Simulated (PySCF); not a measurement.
Bonds broken one at a time in the series Al Cl-NH2. Gas-phase values, no solvent. Strings in code marks are SMILES.

The highest occupied spin orbital from two functionals at the same geometries (r2SCAN-D4/def2-TZVP), both in PySCF: PBE-D3(BJ)/def2-TZVP and r2SCAN-D4/def2-TZVP. 

```
species                              PBE-D3(BJ)/def2-TZVP (eV)
-----------------------------------  -------------------------
radical fragment (`[Cl]`)                                -8.04
radical fragment (`[Cl][Al][Cl]`)                        -5.64
radical fragment (`[NH2]`)                               -7.08
radical fragment (`[NH2][Al][NH2]`)                      -4.47
```

What does r2SCAN-D4/def2-TZVP give for each?


- radical fragment (`[Cl]`): -8.41
- radical fragment (`[Cl][Al][Cl]`): -5.96
- radical fragment (`[NH2]`): -7.41
- radical fragment (`[NH2][Al][NH2]`): -4.74
Over these rows, drawn at random from the members with no instability flagged (it was tested for open shells, ions and some series alone), PBE minus r2SCAN-D4: mean +0.32 eV, from +0.28 eV to +0.37 eV.
